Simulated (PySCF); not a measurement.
Gas-phase reaction: AlI3 + 3 Cl ⇌ 3 ICl + Al

Energies from PySCF, thermal terms from the rigid-rotor harmonic-oscillator model, ideal gas at 1 bar. † marks an energy on the PBE0/def2-TZVP geometry and frequencies. CCSD(T) freezes the core. Open shells (unrestricted): Cl (multiplicity 2, electronic degeneracy 6), Al (multiplicity 2, electronic degeneracy 6); the rest are closed-shell singlets. Spin-orbit splitting is ignored; it lowers the true energy and changes the entropy of Cl, Al. B3LYP is the form with VWN-RPA correlation. I: scalar-relativistic def2 core potential, no spin-orbit coupling. CCSD(T) isn't extrapolated to the basis-set limit; its ΔH°(298 K) is 349.6 kJ in def2-SVP and 274.1 kJ in def2-TZVPP. The harmonic model lacks anharmonicity and excited electronic states, which grow with temperature; levels with a mode under 35 cm⁻¹ are left out. Soft modes under 120 cm⁻¹ make the harmonic entropy rough for AlI3.

ΔH° and ΔS° at 298 K: B3LYP/def2-TZVP† 207 kJ, 28 J/K; BLYP/def2-TZVP† 161 kJ, 28 J/K; CCSD(T)/def2-SVP† 350 kJ, 28 J/K; HF/def2-TZVP† 437 kJ, 28 J/K; PBE/def2-TZVP† 160 kJ, 28 J/K.

### Question
With the heat capacities included, give log10 K (1 bar) at 500, 800, 1000, 1600, 1800 K from B3LYP/def2-TZVP†, BLYP/def2-TZVP†, CCSD(T)/def2-SVP†, HF/def2-TZVP†, PBE/def2-TZVP†.

### Answer
```
T (K)  B3LYP/def2-TZVP†  BLYP/def2-TZVP†  CCSD(T)/def2-SVP†  HF/def2-TZVP†  PBE/def2-TZVP†
-----  ----------------  ---------------  -----------------  -------------  --------------
500               -20.3            -15.4              -35.2          -44.3           -15.3
800               -12.3             -9.3              -21.6          -27.3            -9.2
1000               -9.7             -7.3              -17.2          -21.7            -7.2
1600               -5.9             -4.4              -10.6          -13.4            -4.4
1800               -5.2             -3.9               -9.3          -11.9            -3.8
```
